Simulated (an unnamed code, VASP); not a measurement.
**TiTeO: VASP beside the unnamed code**

One calculation is typed for both programs; each brings its own data sets. How far apart do they land? Of the first pair: The structure shown is the start of the unnamed-code relaxation below; VASP solves that cell, so the two are compared at the walk's first step.

Program: the unnamed code. Level of theory: plane waves, with VASP 6.6.1 beside it; PBE. Results are calculated unless marked as measured.

### Step 1. The structure

The cell holds 3 atoms: 1 Te, 1 Ti and 1 O. Its edges and angles: a = 3.290 Å, b = 3.290 Å, c = 29.432 Å, α = 90.0°, β = 90.0°, γ = 120.0°. Vacuum lies along c. The height across the vacuum is the one that the program set for its solve, not the one typed.

### Step 2. The unnamed code: relaxation, PBE

The unnamed code runs on its default PAW (the set named soft_2) files.

The two programs are compared at the cell with which this relaxation starts, whose forces are those of its first step.

Input file input.yaml:

```yaml
crystal:
  lattice:
    - [3.2896479, 0.0, 0.0]
    - [-1.64482394, 2.84891865, 0.0]
    - [0.0, 0.0, 19.08473845]
  atoms:
    - { symbol: Te, position: [0.66666667, 0.33333333, 0.573778] }
    - { symbol: Ti, position: [0.0, 0.0, 0.48442442] }
    - { symbol: O, position: [0.33333333, 0.66666667, 0.426222] }
  periodic: [true, true, false]
kpoints:
  mp_grid: { grid: [9, 9, 1] }
scf:
  occupations: { method: fermi_dirac, width: 0.05 }
hamiltonian:
  xc: pbe
  pseudopotentials: { kind: paw }
output:
  forces: true
  stress: true
relax:
  f_tol: 0.02
  max_steps: 50
  cell: {}
```

Command:

```bash
$ dft run input.yaml --threads 4 --pin off --max-ram 8192MiB --backend cpu --events-out ev --progress --plain --runs-dir out
```

Numbers of over 12 decimals in the logs are rounded to 6 here.

What it wrote:

```text
Warning: crystal.periodic: the lattice vector that does not repeat stood 0.000° off the slab's normal, 19.085 Å along it as the deck builds it. The run solves the slab on a vector along the normal, 29.432 Å long, with every atom where it was (on the deck's vector they left 16.27 Å outside them, and the widest stretch free of ions among them is 1.71 Å). A fractional position that the run reports is one of the run's ce [...]
crystal.periodic: the lattice vector that does not repeat stood 0.000° off the slab's normal, 19.085 Å along it as the deck builds it. The run solves the slab on a vector along the normal, 29.432 Å long, with every atom where it was (on the deck's vector they left 16.27 Å outside them, and the widest stretch free of ions among them is 1.71 Å). A fractional position that the run reports is one of the run's cell, which [...]
Engine: dft, x86_64-unknown-linux-gnu
Pseudopotentials: kind: paw
Pseudopotential: Te, paw, valence charge 16, recommended cutoff 420 eV (normal), Te.paw
Pseudopotential: Ti, paw, valence charge 12, recommended cutoff 420 eV (normal), Ti.paw
Pseudopotential: O, paw, valence charge 6, recommended cutoff 420 eV (normal), O.paw
Functional definition: PBE
  parameter kappa = 0.804
  parameter beta = 0.066725
  exchange = pbe_x(kappa = kappa, mu = beta*pi^2/3)
  correlation = pbe_c(beta = beta)
Crystal: 3 atoms, lattice volume = 275.836 Å³
Basis set: ecut = 420 eV, 5487 PW (Γ), exchange–correlation on 48×48×400 points (8 copies of the dense FFT grid, shifted against one another)
Bands: 21, of which v1, the nominal top of the filled ones, is band 17 counted from 1 (16 counted from 0)
Symmetry: 6 space group operations
Space group: P3m1 (ITA 156), of the structure as read, at distance tolerance 6.5e-5 Å
k-points: 12 of 81 (time reversal used)
Non-local potential: Te, projectors of the file, l = 0: 2, l = 1: 2, l = 2: 2, l = 3: 2
Non-local potential: Ti, projectors of the file, l = 0: 3, l = 1: 2, l = 2: 3, l = 3: 1
Non-local potential: O, projectors of the file, l = 0: 2, l = 1: 2, l = 2: 1
PAW form: soft (Blöchl's): semilocal exchange-correlation on the pseudo side does not see the compensation charge
PAW one-centre angular grid: Te, 590 points (default); XC on 64 Gauss nodes
PAW one-centre angular grid: Ti, 590 points (default); XC on 64 Gauss nodes
PAW one-centre angular grid: O, 110 points (default); XC on 64 Gauss nodes
Initial density: superposition of atomic densities (neutral atoms: chi_scale 0, normalization atom), corrected by the library's trained network
Initial wavefunctions: pseudopotential atomic-orbital guess
Functional: x = pbe(κ = 0.804, μ = 0.219515), c = pbe(β = 0.066725)
SCF iter   1: F=—  HF=-10048.254014 eV  |F-HF|=—  |Δ(HF+E_count)|=         —  Δρ=4.25e-3  dr2=2.52e-1  ethr=1.77e-3  ⟨swp⟩=14.0  Hψ=2035  notcnv=0
[...]
SCF iter   5: F=-10049.644460 eV  HF=-10049.644460 eV  |F-HF|=3.26e-8  |Δ(HF+E_count)|=   3.74e-7  Δρ=3.45e-6  dr2=3.99e-8  ethr=5.85e-10  ⟨swp⟩=7.2  Hψ=1111  notcnv=0
SCF 5 converged in 5 iterations: F = -10049.644460 eV  dr2 = 3.99e-8
relax step   5: F+E_penalty+E_count = -10049.64445993 eV  Δ(F+E_penalty+E_count) = -1.619e-4 eV  max|allowed force component| = 1.722e-2 eV/Å  Δτ_max = 0.0037 Å  P = +0.030 N/m  Ω = 282.347 Å³  energy of the carried Pulay correction = -1.985e-3 eV  fix = [c, alpha, beta]  reactions: c +0.000 N/m  (5 SCF iters, dr2 threshold 1.99e-7 eV, accepted)
[...]
relax step   6: F+E_penalty+E_count = -10049.64660018 eV  Δ(F+E_penalty+E_count) = -2.140e-3 eV  max|allowed force component| = 1.703e-2 eV/Å  Δτ_max = 0.0000 Å  P = +0.064 N/m  Ω = 282.347 Å³  fix = [c, alpha, beta]  reactions: c +0.000 N/m  stress off target by 6.41e-2 N/m on what of the cell is left free  SCF on the basis re-selected at this cell (its energy is not comparable with the rows above)  (7 SCF iters)
[...]
relax step   7: F+E_penalty+E_count = -10049.64659106 eV  Δ(F+E_penalty+E_count) = +9.119e-6 eV  max|allowed force component| = 2.178e-3 eV/Å  Δτ_max = 0.0009 Å  P = +0.028 N/m  Ω = 282.455 Å³  energy of the carried Pulay correction = -3.097e-5 eV  fix = [c, alpha, beta]  reactions: c +0.000 N/m  (5 SCF iters, dr2 threshold 6.26e-9 eV, accepted)
[...]
relax step   8: F+E_penalty+E_count = -10049.64661195 eV  Δ(F+E_penalty+E_count) = -2.089e-5 eV  max|allowed force component| = 2.188e-3 eV/Å  Δτ_max = 0.0000 Å  P = +0.029 N/m  Ω = 282.455 Å³  fix = [c, alpha, beta]  reactions: c +0.000 N/m  stress off target by 2.86e-2 N/m on what of the cell is left free  SCF on the basis re-selected at this cell (its energy is not comparable with the rows above)  (7 SCF iters)
basis re-selected at this cell: Δ(F+E_penalty+E_count) = -2.089e-5 eV, ΔP = +0.000 N/m vs the last step (what re-selecting the basis moved, of the pressure what is left beyond the Pulay correction that the steps carried, after the strain that the cell walked since its last selection, with what the two solves' SCF thresholds leave and, on support functions, any second-order correction that the steps lacked; it is no m [...]
SCF converged after 7 iterations
Free energy (F): -10049.646612 eV
Harris-Foulkes:  -10049.646612 eV  (|F-HF|=7.28e-12)
Internal energy: -10049.629090 eV  (E = F + TS)
E sigma→0 (E₀):  -10049.637851 eV
Entropy (-TS):   -0.017522 eV (-5.841 meV/atom)
Fermi energy:    -3.793491 eV
--- Per-component energies (eV) ---
  E_band       = -936.306604
  E_kinetic    = 627.825003
  E_local      = -66892.190340  (includes V_loc(G=0)·N_el)
  E_nonlocal   = -255.068002
  E_hartree    = 33244.769769
  E_xc         = -296.382954
  E_vxc        = -321.314596  (∫ρ·V_xc dr)
  E_paw        = -5867.144125  (= ΣΔE_a)
  E_vpaw       = -585.100471  (= ΣTr[D̂ρ^β])
  E_aug_tail   = 0.002335  (compensation charges beyond the density's cutoff)
  E_ewald      = 29388.559225
  E_smearing   = -0.017522  (= −TS)
  E_closure    = 0.000000  (closes the sum)
  Σ components = -10049.646612   (vs F -10049.646612, Δ=0.00e0)
--- Forces (eV/Å), atoms counted from 1 ---
  atom   1  Te    -0.00000000    -0.00000000    -0.00128036
  atom   2  Ti     0.00000000     0.00000000     0.00218812
  atom   3  O     -0.00000000    -0.00000000    -0.00090845
  max |Σ_I F_I| component: 6.84e-7 eV/Å
--- 2D stress c σ (N/m, compression-positive) ---
        0.028639      -0.000000       0.000000
       -0.000000       0.028639      -0.000000
        0.000000      -0.000000       0.000000
  P = ½ c Tr σ = 0.0286 N/m
--- Relaxed structure (6 steps of the walk, 6 accepted, 2 SCFs on fresh bases) ---
  F+E_penalty+E_count = -10049.64661195 eV   max|allowed force component| = 2.188e-3 eV/Å   (the final SCF, on the basis selected at the relaxed cell)
  cell:  # Å, volume = 282.4552 Å³
    - [3.328883, -5.842362877588522e-9, 0]
    - [-1.664442, 2.882898, 0]
    - [0, 0, 29.432135]
  atoms:
    - { symbol: Te, position: [0.666667, 0.333333, 0.374114] }
    - { symbol: Ti, position: [0, 0, 0.305170] }
    - { symbol: O, position: [0.333333, 0.666667, 0.283264] }
```

The job ended after 18 s (4 threads of Intel Xeon Platinum 8259CL at 2.50GHz (Skylake/Cascade Lake), shared host; peak memory 0.62 GiB).

### Step 3. VASP: single point, PBE, start cell, pair 1

The same cell, functional, mesh and smearing now go to VASP, with its own data sets.

Lines of VASP's logs that name or quote its potential files are left out.

Input file INCAR:

```
SYSTEM = TiTeO
PREC = Accurate
ENCUT = 520
EDIFF = 1E-06
NELM = 120
ISMEAR = -1
SIGMA = 0.05
LREAL = .FALSE.
ALGO = Normal
GGA = PE
NBANDS = 18
LASPH = .TRUE.
LORBIT = 11
LWAVE = .FALSE.
LCHARG = .FALSE.
ISIF = 2
LDIPOL = .TRUE.
IDIPOL = 3
DIPOL = 0.5 0.5 0.321
LVHAR = .TRUE.
GGA_COMPAT = .FALSE.
NELMDL = -8
```

Input file POSCAR:

```
TiTeO
1.0
    3.2896480000      0.0000000000      0.0000000000
   -1.6448240000      2.8489190000      0.0000000000
    0.0000000000      0.0000000000     29.4321350000
Te Ti O
1 1 1
Direct
    0.6666667252      0.3333334503      0.3720560197
    0.0000000585      0.0000001170      0.3141162882
    0.3333333919      0.6666667836      0.2763759748
```

Input file KPOINTS:

```
Automatic mesh
0
Gamma
9 9 1
0 0 0
```

Potentials, in the order of the species: Te, Ti_sv and O (PBE family, release 64).

Command:

```bash
$ mpirun -np 1 vasp_std
```

What it wrote:

```text
[banner, memory and clock lines left out]
running    1 mpi-ranks, on    1 nodes
 distrk:  each k-point on    1 cores,    1 groups
 distr:  one band on    1 cores,    1 groups

 POSCAR found type information on POSCAR TeTiO
 POSCAR found :  3 types and       3 ions
 LDA part: xc-table for (Slater+PW92), standard interpolation
 POSCAR, INCAR and KPOINTS ok, starting setup
 FFT: planning ... GRIDC
 FFT: planning ... GRID_SOFT
 FFT: planning ... GRID
 WAVECAR not read
 entering main loop
       N       E                     dE             d eps       ncg     rms          rms(c)
DAV:   1     0.189160699355E+03    0.18916E+03   -0.11016E+04   528   0.102E+03
DAV:   2     0.879765060396E+01   -0.18036E+03   -0.17585E+03   546   0.259E+02
DAV:   3    -0.227112065921E+02   -0.31509E+02   -0.31318E+02   710   0.101E+02
DAV:   4    -0.243786820949E+02   -0.16675E+01   -0.16490E+01   592   0.231E+01
DAV:   5    -0.244906550041E+02   -0.11197E+00   -0.11194E+00   660   0.468E+00
DAV:   6    -0.244915801963E+02   -0.92519E-03   -0.92516E-03   584   0.572E-01
DAV:   7    -0.244916065377E+02   -0.26341E-04   -0.26341E-04   698   0.867E-02
DAV:   8    -0.244916067709E+02   -0.23318E-06   -0.23329E-06   568   0.886E-03    0.168E+01
DAV:   9    -0.219789024609E+02    0.25127E+01   -0.40820E+01   638   0.555E+01    0.170E+01
DAV:  10    -0.203966147208E+02    0.15823E+01   -0.50092E+01   650   0.429E+01    0.699E+00
DAV:  11    -0.196269473866E+02    0.76967E+00   -0.45664E+00   606   0.194E+01    0.195E+00
DAV:  12    -0.196387493049E+02   -0.11802E-01   -0.36692E-01   534   0.405E+00    0.155E+00
DAV:  13    -0.196128820021E+02    0.25867E-01   -0.15387E-01   582   0.237E+00    0.917E-01
DAV:  14    -0.196155206758E+02   -0.26387E-02   -0.93521E-03   502   0.743E-01    0.764E-01
[...]
DAV:  22    -0.196111985426E+02   -0.10367E-04   -0.21052E-06   446   0.104E-02    0.483E-03
DAV:  23    -0.196112307992E+02   -0.32257E-04   -0.88102E-06   524   0.185E-02    0.558E-03
DAV:  24    -0.196112322687E+02   -0.14695E-05   -0.15496E-06   430   0.900E-03    0.156E-03
DAV:  25    -0.196112400945E+02   -0.78258E-05   -0.50017E-07   372   0.356E-03    0.551E-04
DAV:  26    -0.196112438054E+02   -0.37109E-05   -0.97615E-08   394   0.165E-03    0.261E-04
DAV:  27    -0.196112458024E+02   -0.19970E-05   -0.37056E-08   362   0.809E-04    0.232E-04
DAV:  28    -0.196112477344E+02   -0.19320E-05   -0.64249E-08   380   0.942E-04    0.152E-04
DAV:  29    -0.196112482396E+02   -0.50520E-06   -0.88601E-09   344   0.441E-04
   1 F= -.19611248E+02 E0= -.19606577E+02  d E =-.934304E-02
```

Hardware: 1 MPI rank of Intel Xeon Platinum 8488C (Sapphire Rapids), shared host.

(Continued in part 2 of 2.)

[Lines on the potential files, build, host, timing and source positions are cut from VASP's logs without a mark.]

[Logs are printed without paths, hosts, clocks, repeated set-up lines and the standing remarks that a program may print on its own settings, such as how far it seeks lower states.]

[Hosts, paths, dates, database ids (printed as entryN), source tags and the programs' standing remarks are cut or masked in the printed files.]

[VASP runs that did not converge can be left out without a line of their own.]
